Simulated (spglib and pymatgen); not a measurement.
Space group Fm-3m (No. 225); a = 8.986 Å, b = 8.986 Å, c = 8.986 Å, α = 90.00°, β = 90.00°, γ = 90.00°

```json
[
 {"atom": "Rb", "site": "8c", "symmetry": "-43m", "x": "0.2500", "y": "0.2500", "z": "0.2500"},
 {"atom": "Sc", "site": "4a", "symmetry": "m-3m", "x": "0.0000", "y": "0.0000", "z": "0.0000"},
 {"atom": "Ag", "site": "4b", "symmetry": "m-3m", "x": "0.5000", "y": "0.5000", "z": "0.5000"},
 {"atom": "F", "site": "24e", "symmetry": "4m.m", "x": "0.0000", "y": "0.0000", "z": "0.2265"}
]
```

### Question
Decompose the zone-centre vibrations into irreducible representations and say which are IR or Raman active.

### Answer
Point group m-3m, 10 atoms in the primitive cell, 30 modes. Γ = A1g + Eg + T1g + 2T2g + 5T1u + T2u. Acoustic: T1u. IR active: 4T1u. Raman active: A1g + Eg + 2T2g. Silent: T1g + T2u. (Labels as in phonopy's character tables, standard setting.)

The structure is the DFT-relaxed one (GGA, GGA+U or r2SCAN) of Materials Project entry mp-1110600. Worked out with spglib and pymatgen to 0.01 Å.
